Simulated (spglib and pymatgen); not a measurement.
## Sr(AsO₃)₂ structure problem

```cif
data_As2O6Sr
_chemical_formula_sum 'Sr1 As2 O6'
_space_group_name_H-M_alt 'P-31m'
_space_group_IT_number 162
_space_group_name_Hall '-P 3 2'
_cell_length_a 4.87850
_cell_length_b 4.87850
_cell_length_c 5.45107
_cell_angle_alpha 90.000
_cell_angle_beta 90.000
_cell_angle_gamma 120.000
loop_
_atom_site_label
_atom_site_type_symbol
_atom_site_symmetry_multiplicity
_atom_site_Wyckoff_symbol
_atom_site_fract_x
_atom_site_fract_y
_atom_site_fract_z
_atom_site_occupancy
Sr1 Sr 1 a 0.00000 0.00000 0.00000 1
As1 As 2 d 0.33333 0.66667 0.50000 1
O1 O 6 k 0.38355 0.38355 0.69060 1
```

Problem. With the formal charges Sr +2, As +5, O -2, give the electrostatic site potentials and the Ewald energy per formula unit.

Solution. Ewald energy -454.97 eV per Sr(AsO3)2 (-43898 kJ/mol). Potentials: Sr (1a) -22.86 V, As (2d) -52.51 V, O (6k) 28.26 V (zero of potential: the cell average). This is the point-charge term alone, without repulsion, polarisation or covalency.

The structure is the DFT-relaxed one (GGA, GGA+U or r2SCAN) of Materials Project entry mp-754118. Analysis: spglib and pymatgen, 0.01 Å.
